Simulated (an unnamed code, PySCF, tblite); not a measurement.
Potential energy curve for SeH, doublet.

Levels: GFN2-xTB, 300 K electronic temperature (tblite); UHF/aug-cc-pVDZ (unnamed code); UMP2 = unnamed code with MP2 on UHF/aug-cc-pVDZ, cores with 3d frozen; UCCSD = unnamed code with CCSD on UHF/aug-cc-pVDZ, cores with 3d frozen; UCCSD(T) = CCSD(T) on UHF/aug-cc-pVDZ, cores with 3d frozen (unnamed code); CASSCF(7,5)/aug-cc-pVDZ (unnamed code); MRCISD+Q = FIC MRCISD+Q on CASSCF(7,5)/aug-cc-pVDZ, cores with 3d frozen (unnamed code); NEVPT2 = unnamed code with SC NEVPT2 on CASSCF(7,5)/aug-cc-pVDZ, cores with 3d frozen; NEVPT4(SD) = unnamed code with FIC NEVPT4(SD) on CASSCF(7,5)/aug-cc-pVDZ, cores with 3d frozen; UCCSDT = CCSDT on UHF/aug-cc-pVDZ, cores with 3d frozen in the unnamed code; UCCSDT(Q) = CCSDT(Q) on UHF/aug-cc-pVDZ, cores with 3d frozen run with the unnamed code; UKS-B3LYP = unrestricted B3LYP/aug-cc-pVDZ (unnamed code); UKS-CAM-B3LYP = unnamed code with unrestricted CAM-B3LYP/aug-cc-pVDZ; UKS-PBE = unrestricted PBE/aug-cc-pVDZ (unnamed code); UKS-B3LYP/6-31G* = unrestricted B3LYP/6-31G*, spherical d (PySCF); UHF/LANL2DZ = unrestricted Hartree-Fock/LANL2DZ, with its core potentials past Ne (PySCF 2.14.0); UKS-B3LYP/3-21G = unrestricted B3LYP/3-21G run with PySCF; UMP2/6-31G* = unrestricted MP2 (frozen core)/6-31G*, spherical d in PySCF.

Minimum and curvature come from a quartic fit to the scan points round the minimum, the wavenumber from the most abundant isotopes. The energy at the longest distance isn't given for restricted levels, nor where a curve turns over.

```json
[
 {"method": "GFN2-xTB", "R at the minimum / Å": "1.445", "force constant / mdyn Å⁻¹": "2.55", "E(5.90 Å) − E(min) / kcal/mol": "84.2", "harmonic wavenumber / cm⁻¹": "2090"},
 {"method": "UHF", "R at the minimum / Å": "1.461", "force constant / mdyn Å⁻¹": "3.89", "E(5.90 Å) − E(min) / kcal/mol": "51.7", "harmonic wavenumber / cm⁻¹": "2570"},
 {"method": "UMP2", "R at the minimum / Å": "1.472", "force constant / mdyn Å⁻¹": "3.65", "E(5.90 Å) − E(min) / kcal/mol": "69.6", "harmonic wavenumber / cm⁻¹": "2490"},
 {"method": "UCCSD", "R at the minimum / Å": "1.479", "force constant / mdyn Å⁻¹": "3.47", "E(5.90 Å) − E(min) / kcal/mol": "71.8", "harmonic wavenumber / cm⁻¹": "2430"},
 {"method": "UCCSD(T)", "R at the minimum / Å": "1.481", "force constant / mdyn Å⁻¹": "3.42", "E(5.90 Å) − E(min) / kcal/mol": "72.7", "harmonic wavenumber / cm⁻¹": "2420"},
 {"method": "CASSCF(7,5)", "R at the minimum / Å": "1.490", "force constant / mdyn Å⁻¹": "3.22", "E(5.90 Å) − E(min) / kcal/mol": "63.8", "harmonic wavenumber / cm⁻¹": "2340"},
 {"method": "MRCISD+Q", "R at the minimum / Å": "1.482", "force constant / mdyn Å⁻¹": "3.41", "E(5.90 Å) − E(min) / kcal/mol": "72.6", "harmonic wavenumber / cm⁻¹": "2410"},
 {"method": "NEVPT2", "R at the minimum / Å": "1.485", "force constant / mdyn Å⁻¹": "3.36", "E(5.90 Å) − E(min) / kcal/mol": "70.6", "harmonic wavenumber / cm⁻¹": "2390"},
 {"method": "NEVPT4(SD)", "R at the minimum / Å": "1.482", "force constant / mdyn Å⁻¹": "3.39", "E(5.90 Å) − E(min) / kcal/mol": "72.4", "harmonic wavenumber / cm⁻¹": "2410"},
 {"method": "UCCSDT", "R at the minimum / Å": "1.482", "force constant / mdyn Å⁻¹": "3.41", "E(5.90 Å) − E(min) / kcal/mol": "72.8", "harmonic wavenumber / cm⁻¹": "2410"},
 {"method": "UCCSDT(Q)", "R at the minimum / Å": "1.482", "force constant / mdyn Å⁻¹": "3.41", "E(5.90 Å) − E(min) / kcal/mol": "72.8", "harmonic wavenumber / cm⁻¹": "2410"},
 {"method": "UKS-B3LYP", "R at the minimum / Å": "1.483", "force constant / mdyn Å⁻¹": "3.37", "E(5.90 Å) − E(min) / kcal/mol": "78.4", "harmonic wavenumber / cm⁻¹": "2400"},
 {"method": "UKS-CAM-B3LYP", "R at the minimum / Å": "1.475", "force constant / mdyn Å⁻¹": "3.53", "E(5.90 Å) − E(min) / kcal/mol": "78.1", "harmonic wavenumber / cm⁻¹": "2450"},
 {"method": "UKS-PBE", "R at the minimum / Å": "1.491", "force constant / mdyn Å⁻¹": "3.26", "E(5.90 Å) − E(min) / kcal/mol": "78.2", "harmonic wavenumber / cm⁻¹": "2360"},
 {"method": "UKS-B3LYP/6-31G*", "R at the minimum / Å": "1.486", "force constant / mdyn Å⁻¹": "3.38", "E(5.90 Å) − E(min) / kcal/mol": "77.3", "harmonic wavenumber / cm⁻¹": "2400"},
 {"method": "UHF/LANL2DZ", "R at the minimum / Å": "1.489", "force constant / mdyn Å⁻¹": "3.33", "E(5.90 Å) − E(min) / kcal/mol": "39.7", "harmonic wavenumber / cm⁻¹": "2380"},
 {"method": "UKS-B3LYP/3-21G", "R at the minimum / Å": "1.500", "force constant / mdyn Å⁻¹": "2.79", "E(5.90 Å) − E(min) / kcal/mol": "72.8", "harmonic wavenumber / cm⁻¹": "2180"},
 {"method": "UMP2/6-31G*", "R at the minimum / Å": "1.475", "force constant / mdyn Å⁻¹": "3.60", "E(5.90 Å) − E(min) / kcal/mol": "61.9", "harmonic wavenumber / cm⁻¹": "2480"}
]
```

The unrestricted determinant behind UHF, UMP2, UCCSD, UCCSD(T), UCCSDT, UCCSDT(Q), UMP2/6-31G* is spin-contaminated at 1.97 to 5.90 Å (<S²> up to 1.8, against 0.75 for a pure doublet). The unrestricted determinant behind UKS-B3LYP, UKS-PBE, UKS-B3LYP/6-31G*, UKS-B3LYP/3-21G is spin-contaminated at 2.43 to 5.90 Å (<S²> up to 1.8, against 0.75 for a pure doublet). The unrestricted determinant behind UKS-CAM-B3LYP is spin-contaminated at 2.21 to 5.90 Å (<S²> up to 1.8, against 0.75 for a pure doublet). The unrestricted determinant behind UHF/LANL2DZ is spin-contaminated at 1.83 to 5.90 Å (<S²> up to 1.8, against 0.75 for a pure doublet).
